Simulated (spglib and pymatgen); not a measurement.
## Tb$_{3}$Ga$_{5}$ structure problem

An unreduced description of a crystal follows.

```yaml
crystal:
  lattice:
    - [0.00000, 0.00000, 6.11528]
    - [11.45029, -9.64233, 0.00000]
    - [0.00000, 9.64233, 6.11528]
  atoms:
    - { symbol: Ga, position: [0.89138, 0.70054, 0.33309] }
    - { symbol: Ga, position: [0.34484, 0.85729, 0.68558] }
    - { symbol: Ga, position: [0.57052, 0.02140, 0.15395] }
    - { symbol: Ga, position: [0.81069, 0.80773, 0.63602] }
    - { symbol: Ga, position: [0.98202, 0.36465, 0.69294] }
    - { symbol: Ga, position: [0.49990, 0.70054, 0.72457] }
    - { symbol: Ga, position: [0.77862, 0.61493, 0.94322] }
    - { symbol: Ga, position: [0.70421, 0.91421, 0.24250] }
    - { symbol: Ga, position: [0.14782, 0.20054, 0.83309] }
    - { symbol: Ga, position: [0.98938, 0.35729, 0.18558] }
    - { symbol: Ga, position: [0.75634, 0.20054, 0.22457] }
    - { symbol: Ga, position: [0.51617, 0.41421, 0.74250] }
    - { symbol: Ga, position: [0.82696, 0.52140, 0.65395] }
    - { symbol: Ga, position: [0.28654, 0.10701, 0.93530] }
    - { symbol: Ga, position: [0.43548, 0.52140, 0.04543] }
    - { symbol: Ga, position: [0.33748, 0.86465, 0.19294] }
    - { symbol: Ga, position: [0.04032, 0.11493, 0.44322] }
    - { symbol: Ga, position: [0.62265, 0.30773, 0.13602] }
    - { symbol: Ga, position: [0.54824, 0.60701, 0.43530] }
    - { symbol: Ga, position: [0.17904, 0.02140, 0.54543] }
    - { symbol: Tb, position: [0.83961, 0.03367, 0.86196] }
    - { symbol: Tb, position: [0.41362, 0.46223, 0.55058] }
    - { symbol: Tb, position: [0.19060, 0.96223, 0.05058] }
    - { symbol: Tb, position: [0.48725, 0.18827, 0.51656] }
    - { symbol: Tb, position: [0.39312, 0.75971, 0.34806] }
    - { symbol: Tb, position: [0.61614, 0.25971, 0.84806] }
    - { symbol: Tb, position: [0.93374, 0.46223, 0.03046] }
    - { symbol: Tb, position: [0.18501, 0.68827, 0.01656] }
    - { symbol: Tb, position: [0.13626, 0.25971, 0.32794] }
    - { symbol: Tb, position: [0.71072, 0.96223, 0.53046] }
    - { symbol: Tb, position: [0.14185, 0.53367, 0.36196] }
    - { symbol: Tb, position: [0.91324, 0.75971, 0.82794] }
```

Task: Determine the space group and list the independent atoms.

Result: Orthorhombic, point group mmm, Pearson symbol oP32; the primitive cell holds 32 atoms. Sites, in one of the equivalent choices of origin:

Space group Pnma (No. 62); a = 11.4503 Å, b = 9.6423 Å, c = 6.1153 Å, α = β = γ = 90.00°

```tsv
atom	site	symmetry	x	y	z
Tb	4c	.m.	0.4227	0.2500	0.3489
Tb	8d	1	0.1487	0.0101	0.3885
Ga	8d	1	0.0896	0.0543	0.8718
Ga	4c	.m.	0.2463	0.2500	0.6777
Ga	4c	.m.	0.0040	0.7500	0.3691
Ga	4c	.m.	0.1968	0.2500	0.0940
```

Coordinates from mp-1197290 of the Materials Project (computed, not measured). Worked out with spglib and pymatgen to 0.01 Å.
